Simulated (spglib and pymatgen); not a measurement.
Simulated powder pattern, Cu Kα1, λ = 1.54056 Å (kinematic, ideal powder, no thermal factors, no anomalous dispersion; the 14 strongest lines at most, above 1 %, up to 2θ = 90°):

| 2θ (°) | I/Imax (%) |
|---|---|
| 21.95 | 47 |
| 28.55 | 46 |
| 33.50 | 100 |
| 33.74 | 74 |
| 40.81 | 86 |
| 46.28 | 39 |
| 49.72 | 22 |
| 53.79 | 53 |
| 59.09 | 29 |
| 62.81 | 22 |
| 66.21 | 19 |
| 69.80 | 18 |
| 78.18 | 17 |
| 84.01 | 15 |

Problem. Which structure gives this pattern?
A) Sr(GeIr)2, I4/mmm (No. 139), a = b = 4.2043 Å, c = 10.8015 Å, α = β = γ = 90.00°
B) CeB2Ir3, P6/mmm (No. 191), a = b = 5.5691 Å, c = 3.0493 Å, α = β = 90.00°, γ = 120.00°
C) CeGe3Ir, I4mm (No. 107), a = b = 4.4182 Å, c = 10.0682 Å, α = β = γ = 90.00°
D) CeSi3Ir, I4mm (No. 107), a = b = 4.2380 Å, c = 9.8399 Å, α = β = γ = 90.00°

Solution. C, CeGe3Ir, I4mm (No. 107), a = b = 4.4182 Å, c = 10.0682 Å, α = β = γ = 90.00°

Other candidates: Sr(GeIr)2, DFT-relaxed, Materials Project mp-978853; CeB2Ir3, DFT-relaxed, Materials Project mp-11593; CeSi3Ir, DFT-relaxed, Materials Project mp-1068906.

The structure is the DFT-relaxed one (GGA, GGA+U or r2SCAN) of Materials Project entry mp-13122. Worked out with spglib and pymatgen to 0.01 Å.
